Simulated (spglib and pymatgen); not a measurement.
```cif
data_Li2Nd2O8Ti2
_chemical_formula_sum 'Li2 Nd2 Ti2 O8'
_space_group_name_H-M_alt 'P4/nmm :1'
_space_group_IT_number 129
_space_group_name_Hall 'P 4ab 2ab -1ab'
_cell_length_a 3.74738
_cell_length_b 3.74738
_cell_length_c 12.24778
_cell_angle_alpha 90.000
_cell_angle_beta 90.000
_cell_angle_gamma 90.000
loop_
_space_group_symop_operation_xyz
  'x, y, z'
  '-y+1/2, x+1/2, z'
  '-x, -y, z'
  'y+1/2, -x+1/2, z'
  'x+1/2, -y+1/2, -z'
  '-y, -x, -z'
  '-x+1/2, y+1/2, -z'
  'y, x, -z'
  '-x+1/2, -y+1/2, -z'
  'y, -x, -z'
  'x+1/2, y+1/2, -z'
  '-y, x, -z'
  '-x, y, z'
  'y+1/2, x+1/2, z'
  'x, -y, z'
  '-y+1/2, -x+1/2, z'
loop_
_atom_site_label
_atom_site_type_symbol
_atom_site_symmetry_multiplicity
_atom_site_Wyckoff_symbol
_atom_site_fract_x
_atom_site_fract_y
_atom_site_fract_z
_atom_site_occupancy
Li1 Li 2 b 0.50000 0.50000 0.50000 1
Nd1 Nd 2 c 0.00000 0.50000 0.11585 1
Ti1 Ti 2 c 0.50000 0.00000 0.29023 1
O1 O 2 c 0.50000 0.00000 0.07476 1
O2 O 2 c 0.50000 0.00000 0.43712 1
O3 O 4 f 0.00000 0.00000 0.24950 1
```

**Question.** Describe the stacking of atomic layers parallel to (001) and the surface mesh of an ideal cut.

**Answer.** Surface mesh 3.747 Å × 3.747 Å, angle 90.0°, area 14.04 Å². The stacking repeats (up to a lateral shift) every 12.248 Å. Layers (atoms within 0.1 Å grouped), per mesh:

```tsv
layer	height (Å)	atoms	formal charge	gap to next (Å)
1	0.00	O	-2	0.50
2	0.50	Nd	+3	1.64
3	2.14	O2	-4	0.50
4	2.64	Ti	+4	1.80
5	4.44	O	-2	0.77
6	5.21	Li2	+2	0.77
7	5.98	O	-2	1.80
8	7.78	Ti	+4	0.50
9	8.28	O2	-4	1.64
10	9.91	Nd	+3	0.50
11	10.42	O	-2	1.83
```

With formal charges Li +1, Nd +3, Ti +4, O -2: the layers are charged, but a repeat unit that starts at layer 1 has no dipole, Tasker type II (non-polar for that cut).

Coordinates from mp-10520 of the Materials Project (computed, not measured). Worked out with spglib and pymatgen to 0.01 Å.
